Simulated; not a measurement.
DFT, PBE, plane waves, the program's default PAW files: AgAuO2, atoms displaced (from the phase in space group 14, mp-996983) (O4Ag2Au2), 8 atoms. Basis and mesh were picked for this test and aren't claimed converged.

```yaml
cell: 5.61, 3.88, 5.48 Å; 90, 104, 90°
distance_to_the_nearest_atom: 1.95 to 2.14 Å
task: single point
k mesh: 4×6×4
hamiltonian.xc: pbe
kind_of_files: paw
scf.occupations.method: fermi_dirac
scf.occupations.width: 0.05 eV
output.forces: true
binding of workers (--pin): off
k-point pools (--kpoint-pools): 1
memory maximum (--max-ram): 8GiB
accuracy: medium (default)
basis.precision: auto (default)
basis.xc_grid: 2 (default)
scf.eigensolver.kind: auto (default)
scf.convergence.dr2_threshold: 1.15716e-07 (default)
scf.lower_state_search: light (default)
k-points after symmetry: 52
bands_at_the_start: 58
electrons: 100
plane waves at Γ: 2269
cutoff (eV): 420
FFT grid: 40×27×40
symmetry_operations: 1
```

One run each.

All on 4 threads. Base settings, kept where nothing else is said: scf.mixing.algorithm = auto (default), scf.mixing.preconditioner = auto (default), scf.algorithm = auto (default) (scf.mixing.beta, scf.mixing.ndim, scf.mixing.q_tf not set). The settings tried:…
- scf.mixing.algorithm = broyden
- scf.mixing.algorithm = anderson, scf.mixing.ndim = 4
- scf.mixing.preconditioner = none
- scf.mixing.algorithm = anderson, scf.mixing.ndim = 1
- scf.mixing.algorithm = anderson, scf.mixing.ndim = 16
- scf.mixing.preconditioner = local_kerker
- scf.mixing.algorithm = broyden, scf.mixing.beta = 1
- scf.mixing.preconditioner = kerker_dos
- scf.mixing.preconditioner = resta
- scf.mixing.algorithm = broyden, scf.mixing.beta = 0.1
- scf.mixing.algorithm = anderson
- scf.algorithm = direct_min
- scf.mixing.algorithm = broyden, scf.mixing.preconditioner = kerker
- scf.mixing.algorithm = msr1
- scf.mixing.preconditioner = kerker
- scf.mixing.algorithm = broyden, scf.mixing.preconditioner = kerker, scf.mixing.q_tf = 0.5 1/Å
- scf.mixing.algorithm = broyden, scf.mixing.preconditioner = kerker, scf.mixing.q_tf = 1.5 1/Å
- scf.mixing.preconditioner = ldos
- scf.mixing.algorithm = broyden, scf.mixing.beta = 0.3
- scf.mixing.ndim = 4
- scf.mixing.algorithm = broyden, scf.mixing.preconditioner = none
- scf.mixing.ndim = 16
- the base settings
- scf.mixing.algorithm = broyden, scf.mixing.beta = 0.7

Problem. Predict which of these converge in the fewest SCF iterations (all cycles of the run, searches included).

Solution. Fewest SCF iterations (all cycles of the run, searches included), with those close behind: scf.algorithm = direct_min (5); scf.mixing.preconditioner = local_kerker (7); scf.mixing.preconditioner = none (8); scf.mixing.preconditioner = kerker_dos (8); scf.mixing.preconditioner = ldos (8); scf.mixing.algorithm = broyden, scf.mixing.preconditioner = none (8); scf.mixing.algorithm = broyden, scf.mixing.preconditioner = kerker, scf.mixing.q_tf = 0.5 1/Å (8); scf.mixing.algorithm = broyden, scf.mixing.preconditioner = kerker, scf.mixing.q_tf = 1.5 1/Å (8). Most among those that reach the base run's result: scf.mixing.algorithm = anderson, scf.mixing.ndim = 1 (18). All converged.

```
setting                                                                                        SCF iterations (all cycles of the run, searches included)  applications of H to a band        end
---------------------------------------------------------------------------------------------  ---------------------------------------------------------  ---------------------------  ---------
scf.algorithm = direct_min                                                                                                                             5                       140588  converged
scf.mixing.preconditioner = local_kerker                                                                                                               7                        44461  converged
scf.mixing.preconditioner = none                                                                                                                       8                        49521  converged
scf.mixing.preconditioner = kerker_dos                                                                                                                 8                        49550  converged
scf.mixing.preconditioner = ldos                                                                                                                       8                        49173  converged
scf.mixing.algorithm = broyden, scf.mixing.preconditioner = none                                                                                       8                        50479  converged
scf.mixing.algorithm = broyden, scf.mixing.preconditioner = kerker, scf.mixing.q_tf = 0.5 1/Å                                                          8                        50193  converged
scf.mixing.algorithm = broyden, scf.mixing.preconditioner = kerker, scf.mixing.q_tf = 1.5 1/Å                                                          8                        47704  converged
the base settings                                                                                                                                      9                        53251  converged
scf.mixing.algorithm = msr1                                                                                                                            9                        53251  converged
scf.mixing.algorithm = broyden                                                                                                                         9                        50928  converged
scf.mixing.algorithm = anderson                                                                                                                        9                        50926  converged
scf.mixing.preconditioner = kerker                                                                                                                     9                        54017  converged
scf.mixing.preconditioner = resta                                                                                                                      9                        53251  converged
scf.mixing.algorithm = broyden, scf.mixing.preconditioner = kerker                                                                                     9                        51244  converged
scf.mixing.algorithm = broyden, scf.mixing.beta = 0.7                                                                                                  9                        58222  converged
scf.mixing.algorithm = broyden, scf.mixing.beta = 1                                                                                                    9                        54734  converged
scf.mixing.algorithm = anderson, scf.mixing.ndim = 4                                                                                                   9                        51253  converged
scf.mixing.algorithm = anderson, scf.mixing.ndim = 16                                                                                                  9                        50926  converged
scf.mixing.ndim = 16                                                                                                                                   9                        53251  converged
scf.mixing.algorithm = broyden, scf.mixing.beta = 0.3                                                                                                 10                        55784  converged
scf.mixing.ndim = 4                                                                                                                                   10                        56835  converged
scf.mixing.algorithm = broyden, scf.mixing.beta = 0.1                                                                                                 12                        62228  converged
scf.mixing.algorithm = anderson, scf.mixing.ndim = 1                                                                                                  18                        65884  converged
```

An iteration's cost differs between solvers, so these counts don't give the time.

Keys are those of the program.
